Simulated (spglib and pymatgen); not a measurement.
## Co$_{2}$SnO$_{4}$ structure problem

```yaml
crystal:
  lattice:
    - [-2.98838, 3.11021, 4.35543]
    - [2.98838, -3.11021, 4.35543]
    - [2.98838, 3.11021, -4.35543]
  atoms:
    - { symbol: Co, position: [0.11173, 0.86173, 0.25000] }
    - { symbol: Co, position: [0.88827, 0.13827, 0.75000] }
    - { symbol: Co, position: [0.50000, 0.00000, 0.00000] }
    - { symbol: Co, position: [0.50000, 0.50000, 0.50000] }
    - { symbol: Sn, position: [0.00000, 0.50000, 0.50000] }
    - { symbol: Sn, position: [0.50000, 0.50000, 0.00000] }
    - { symbol: O, position: [0.74788, 0.26391, 0.01603] }
    - { symbol: O, position: [0.25212, 0.73609, 0.98397] }
    - { symbol: O, position: [0.74788, 0.73185, 0.48397] }
    - { symbol: O, position: [0.25212, 0.26815, 0.51603] }
    - { symbol: O, position: [0.74859, 0.26526, 0.48333] }
    - { symbol: O, position: [0.25141, 0.73474, 0.51667] }
    - { symbol: O, position: [0.28193, 0.26526, 0.01667] }
    - { symbol: O, position: [0.71807, 0.73474, 0.98333] }
```

Problem. Write the same structure as an XYZ file.

Solution. 
```xyz
14
Lattice="-2.9884 3.1102 4.3554 2.9884 -3.1102 4.3554 2.9884 3.1102 -4.3554" Properties=species:S:1:pos:R:3 pbc="T T T"
Co     2.9884    -1.5551     3.1510
Co     0.0000     4.6653     1.2045
Co    -1.4942     1.5551     2.1777
Co     1.4942     1.5551     2.1777
Sn     2.9884     0.0000     0.0000
Sn     0.0000     0.0000     4.3554
O     -1.3984     1.5551     4.3370
O      4.3868     1.5551     0.0185
O      1.3984     1.5551     4.3370
O      1.5900     1.5551     0.0185
O      0.0000     3.0065     2.3106
O      2.9884     0.1037     2.0448
O      0.0000     0.1037     2.3106
O      2.9884     3.0065     2.0448
```

The structure is the DFT-relaxed one (GGA, GGA+U or r2SCAN) of Materials Project entry mp-36028. By spglib and pymatgen, symprec 0.01 Å.
